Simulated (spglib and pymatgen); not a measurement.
Space group Fm-3c (No. 226); a = 13.9002 Å, b = 13.9002 Å, c = 13.9002 Å, α = 90.00°, β = 90.00°, γ = 90.00°

```
atom  site  symmetry       x       y       z
----  ----  --------  ------  ------  ------
Rb      8a       432  0.2500  0.2500  0.2500
Cd     96i       m..  0.0000  0.1210  0.1802
Cd      8b      m-3.  0.0000  0.0000  0.0000
```

Problem. What layers does a cut along (111) meet, and what is the surface unit cell?

Solution. Surface mesh 9.829 Å × 9.829 Å, angle 120.0°, area 83.66 Å². The stacking repeats (up to a lateral shift) every 8.025 Å. Layers (atoms within 0.1 Å grouped), per mesh:

```json
[
 {"layer": "1", "height (Å)": "0.00", "atoms": "Cd3", "gap to next (Å)": "0.41"},
 {"layer": "2", "height (Å)": "0.41", "atoms": "Rb", "gap to next (Å)": "0.41"},
 {"layer": "3", "height (Å)": "0.82", "atoms": "Cd3", "gap to next (Å)": "1.12"},
 {"layer": "4", "height (Å)": "1.94", "atoms": "Cd3", "gap to next (Å)": "0.48"},
 {"layer": "5", "height (Å)": "2.42", "atoms": "Cd", "gap to next (Å)": "0.48"},
 {"layer": "6", "height (Å)": "2.89", "atoms": "Cd3", "gap to next (Å)": "1.12"},
 {"layer": "7", "height (Å)": "4.01", "atoms": "Cd3", "gap to next (Å)": "0.41"},
 {"layer": "8", "height (Å)": "4.42", "atoms": "Rb", "gap to next (Å)": "0.41"},
 {"layer": "9", "height (Å)": "4.83", "atoms": "Cd3", "gap to next (Å)": "1.12"},
 {"layer": "10", "height (Å)": "5.95", "atoms": "Cd3", "gap to next (Å)": "0.48"},
 {"layer": "11", "height (Å)": "6.43", "atoms": "Cd", "gap to next (Å)": "0.48"},
 {"layer": "12", "height (Å)": "6.90", "atoms": "Cd3", "gap to next (Å)": "1.12"}
]
```

Coordinates from mp-1040 of the Materials Project (computed, not measured). Analysis: spglib and pymatgen, 0.01 Å.
